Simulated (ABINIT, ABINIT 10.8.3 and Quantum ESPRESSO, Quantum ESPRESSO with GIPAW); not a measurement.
## Shieldings in MgO (Periclase) in space group Fm-3m from a nuclear dipole's orbital moment

How well do two plane-wave methods agree on the shieldings of MgO (Periclase) in space group Fm-3m?

Program: ABINIT 10.8.3 and Quantum ESPRESSO with GIPAW. Level of theory: DFT, plane-wave PAW; levels as the steps name them. Results are calculated unless marked as measured.

The database entry behind the starting cell differs from later determinations by our own check (about 0.1 % long), so it need not match the best structure at ambient conditions.

### Step 1. The starting structure

The structure is cubic, space group Fm-3m (No. 225). Conventional cell: a = 4.217 Å, b = 4.217 Å, c = 4.217 Å, α = 90.00°, β = 90.00°, γ = 90.00°. Nearest to Mg lie 6 O at 2.11 Å. Nearest to O lie 6 Mg at 2.11 Å. Farther neighbours and most contacts between anions are not listed.

### Step 2. GIPAW: ground state

GIPAW goes first: it uses the crystal's symmetry and gives all sites in one run, so it is the cheaper road.

A patched development version of Quantum ESPRESSO; PAW files made with ld1.x from the pslibrary 1.0.0 recipes.

Contents of run_scf.py:

```python
from ase import Atoms
from ase.calculators.espresso import Espresso, EspressoProfile

atoms = Atoms(
    ['Mg', 'O'],
    cell=[
        [0.00000000, 2.10850000, 2.10850000],
        [2.10850000, 0.00000000, 2.10850000],
        [2.10850000, 2.10850000, 0.00000000],
    ],
    scaled_positions=[
        [0.00000000, 0.00000000, 0.00000000],
        [0.50000000, 0.50000000, 0.50000000],
    ],
    pbc=True,
)
atoms.calc = Espresso(
    profile=EspressoProfile(command='mpirun -np 4 pw.x -nk 4', pseudo_dir='./'),
    pseudopotentials={
        'Mg': 'Mg.pbe-spnl-kjpaw_psl.1.0.0-gipaw.UPF',
        'O': 'O.pbe-n-kjpaw_psl.1.0.0-gipaw.UPF',
    },
    input_data={
        'control': {'calculation': 'scf', 'prefix': 'x', 'outdir': './tmp/'},
        'system': {'ecutwfc': 65, 'ecutrho': 390, 'nbnd': 10},
        'electrons': {'conv_thr': 1.0e-10, 'mixing_beta': 0.7, 'electron_maxstep': 100},
    },
    kpts=(11, 11, 11),
    koffset=(0, 0, 0),
)
print('energy', atoms.get_potential_energy(), 'eV')
```

ASE writes espresso.pwi from it and starts pw.x; the output below is espresso.pwo.

Contents of espresso.pwi:

```
&CONTROL
   calculation      = 'scf'
   outdir           = './tmp/'
   prefix           = 'x'
   pseudo_dir       = './'
/
&SYSTEM
   nbnd             = 10
   ecutwfc          = 65
   ecutrho          = 390
   ntyp             = 2
   nat              = 2
   ibrav            = 0
/
&ELECTRONS
   electron_maxstep = 100
   conv_thr         = 1e-10
   mixing_beta      = 0.7
/
&IONS
/
&CELL
/
&FCP
/
&RISM
/
ATOMIC_SPECIES
Mg 24.305 Mg.pbe-spnl-kjpaw_psl.1.0.0-gipaw.UPF
O 15.999 O.pbe-n-kjpaw_psl.1.0.0-gipaw.UPF

K_POINTS automatic
11 11 11  0 0 0

CELL_PARAMETERS angstrom
0.00000000000000 2.10850000000000 2.10850000000000
2.10850000000000 0.00000000000000 2.10850000000000
2.10850000000000 2.10850000000000 0.00000000000000

ATOMIC_POSITIONS angstrom
Mg 0.0000000000 0.0000000000 0.0000000000  
O 2.1085000000 2.1085000000 2.1085000000
```

On the command line:

```bash
> python run_scf.py
```

Numbers of over 12 decimals in the logs are rounded to 6 here.

Output:

```text
Warning: card &CELL ignored
Warning: card &FCP ignored
Warning: card &RISM ignored

     using ibrav=0 with symmetry is DISCOURAGED, use correct ibrav instead

     bravais-lattice index     =            0
     lattice parameter (alat)  =       5.6349  a.u.
     unit-cell volume          =     126.5166 (a.u.)^3
     number of atoms/cell      =            2
     number of atomic types    =            2
     number of electrons       =        16.00
     number of Kohn-Sham states=           10
     kinetic-energy cutoff     =      65.0000  Ry
     charge density cutoff     =     390.0000  Ry
     scf convergence threshold =      1.0E-10
     mixing beta               =       0.7000
     number of iterations used =            8  plain     mixing
     Exchange-correlation= SLA-PW-PBX-PBC
                           (   1   4   3   4   0   0   0)
[...]
Mg               10.00    24.30500     Mg( 1.00)
     O                 6.00    15.99900     O ( 1.00)

     48 Sym. Ops., with inversion, found
[...]
number of k points=    56
[...]
Dense  grid:    16457 G-vectors     FFT dimensions: (  36,  36,  36)

     Smooth grid:     8873 G-vectors     FFT dimensions: (  30,  30,  30)

     Check: negative core charge=   -0.000025

     Initial potential from superposition of free atoms

     starting charge      15.9991, renormalised to      16.0000
     Starting wfcs are    9 atomic +    1 random wfcs

     Self-consistent Calculation

     iteration #  1     ecut=    65.00 Ry     beta= 0.70
     Davidson diagonalization with overlap
     ethr =  1.00E-02,  avg # of iterations =  5.3

     total energy              =    -183.09098655 Ry
     estimated scf accuracy    <       0.43955798 Ry

     iteration #  2     ecut=    65.00 Ry     beta= 0.70
     Davidson diagonalization with overlap
     ethr =  2.75E-03,  avg # of iterations =  4.5

     total energy              =    -183.22393638 Ry
     estimated scf accuracy    <       0.48036688 Ry

     iteration #  3     ecut=    65.00 Ry     beta= 0.70
     Davidson diagonalization with overlap
     ethr =  2.75E-03,  avg # of iterations =  1.6

     total energy              =    -183.25714100 Ry
     estimated scf accuracy    <       0.03367366 Ry

[...]
total energy              =    -183.31361071 Ry
[...]
iteration # 28     ecut=    65.00 Ry     beta= 0.70
     Davidson diagonalization with overlap
     ethr =  1.03E-11,  avg # of iterations =  1.7

     total energy              =    -183.31361071 Ry
     estimated scf accuracy    <          4.6E-10 Ry

     iteration # 29     ecut=    65.00 Ry     beta= 0.70
     Davidson diagonalization with overlap
     ethr =  2.89E-12,  avg # of iterations =  3.6

     The highest empty levels of an scf can be off by 1 eV or more

     End of self-consistent calculation
     [one-electron energies left out]

     highest occupied, lowest unoccupied level (ev):     7.7519   12.4585

!    total energy              =    -183.31361071 Ry
     total all-electron energy =      -551.430770 Ry
     estimated scf accuracy    <          7.3E-11 Ry

     The total energy is the sum of the following terms:
     one-electron contribution =     -88.24144250 Ry
     hartree contribution      =      49.43094380 Ry
     xc contribution           =     -25.31113994 Ry
     ewald contribution        =     -94.65573450 Ry
     one-center paw contrib.   =     -24.53623757 Ry

     convergence has been achieved in  29 iterations
[...]
JOB DONE.
```

Run time: 15 s. Hardware: 4 MPI ranks of Intel Xeon at 2.70GHz, shared host; peak memory 0.31 GiB; 53 s of CPU time.

### Step 3. GIPAW: response

Contents of nmr.in:

```
&inputgipaw
  job = 'nmr'
  prefix = 'x'
  tmp_dir = './tmp/'
  restart_mode = 'from_scratch'
  verbosity = 'low'
  q_gipaw = 0.01
  spline_ps = .true.
  conv_threshold = 1.0d-14
  use_nmr_macroscopic_shape = .false.
  pawproj(1) = .true.
  pawproj(2) = .true.
/
```

On the command line:

```bash
> mpirun -np 4 gipaw.x -in nmr.in > nmr.out
```

Output:

```text
[banner, memory and clock lines left out]
[a note of our patched build left out]

     Parallelizing q-star over 1 images

     IMPORTANT: XC functional enforced from input :
     Exchange-correlation= PBE
                           (   1   4   3   4   0   0   0)
     Any further DFT definition will be discarded
     Please, verify this is what you really want

     Check: negative core charge=   -0.000025
[...]
alpha_pv=    144.6328 eV

     spline_ps is .false., expect some extrapolation errors

     q-space interpolation up to    78.00 Rydberg

     GIPAW job: nmr
     NMR macroscopic correction: no
[...]
Computing the magnetic susceptibility     isolve=0    ethr=  0.1000E-13
     Starting from scratch
     k-point #    1 of    56      pool #  1    cpu time:       1.1
[...]
End of magnetic susceptibility calculation

     f-sum rule (1st term):
           -11.8291         -0.0000         -0.0000
             0.0000        -11.8291         -0.0000
            -0.0000         -0.0000        -11.8291

     f-sum rule (2nd term):
            -0.2967          0.0000          0.0000
             0.0000         -0.2967          0.0000
             0.0000          0.0000         -0.2967

     f-sum rule (should be   -12.1257):
           -12.1258         -0.0000         -0.0000
             0.0000        -12.1258         -0.0000
            -0.0000         -0.0000        -12.1258

[... susceptibilities left out ...]
     Contributions to the NMR chemical shifts: -------------------------------

     Macroscopic shape contribution in ppm:                    0.00
             0.0000          0.0000          0.0000
             0.0000          0.0000          0.0000
             0.0000          0.0000          0.0000

     Core contribution in ppm:

     Atom  1  Mg  pos: (  0.000000  0.000000  0.000000)  core sigma:         412.82
     Atom  2  O   pos: (  0.707107  0.707107  0.707107)  core sigma:         271.07

     Bare contribution in ppm:

     Atom  1  Mg  pos: (  0.000000  0.000000  0.000000)  bare sigma:          90.90
[...]
Atom  2  O   pos: (  0.707107  0.707107  0.707107)  bare sigma:          50.84
[...]
Diamagnetic contribution in ppm:

     Atom  1  Mg  pos: (  0.000000  0.000000  0.000000)  dia sigma:         169.11
[...]
Atom  2  O   pos: (  0.707107  0.707107  0.707107)  dia sigma:          17.64
[...]
Paramagnetic contribution in ppm:

     Atom  1  Mg  pos: (  0.000000  0.000000  0.000000)  para sigma:         218.58
[...]
Atom  2  O   pos: (  0.707107  0.707107  0.707107)  para sigma:          62.00
[...]
Paramagnetic US occ-occ contribution in ppm:

     Atom  1  Mg  pos: (  0.000000  0.000000  0.000000)  para_oo sigma:          -1.06
[...]
Atom  2  O   pos: (  0.707107  0.707107  0.707107)  para_oo sigma:          -2.18
[...]
Paramagnetic US L_R Q_R contribution in ppm:

     Atom  1  Mg  pos: (  0.000000  0.000000  0.000000)  para_lq sigma:        -360.27
[...]
Atom  2  O   pos: (  0.707107  0.707107  0.707107)  para_lq sigma:        -210.26
[...]
Total NMR chemical shifts in ppm: ---------------------------------------
     (adopting the Simpson convention for anisotropy and asymmetry)-----------

     Atom  1  Mg  pos: (  0.000000  0.000000  0.000000)  Total sigma:         530.07
[...]
Mg      1    anisotropy:      0.00    eta:    0.0000
[...]
Atom  2  O   pos: (  0.707107  0.707107  0.707107)  Total sigma:         189.12
[...]
O       2    anisotropy:      0.00    eta:    0.0000
[...]
```

Run time: 2.4 min. Hardware: 4 MPI ranks; peak memory 0.22 GiB.

[end of part 1 of 2]

[Banner, clock, file and dataset-listing lines were taken out of the logs.]

[Logs are printed without paths, hosts, clocks, repeated set-up lines and the standing remarks that a program may print on its own settings, such as how far it seeks lower states.]

[Hosts, paths, dates, database ids (printed as entryN), source tags and the programs' standing remarks are cut or masked in the printed files.]

[This study's Quantum ESPRESSO runs used a patched development version (8.0dev).]
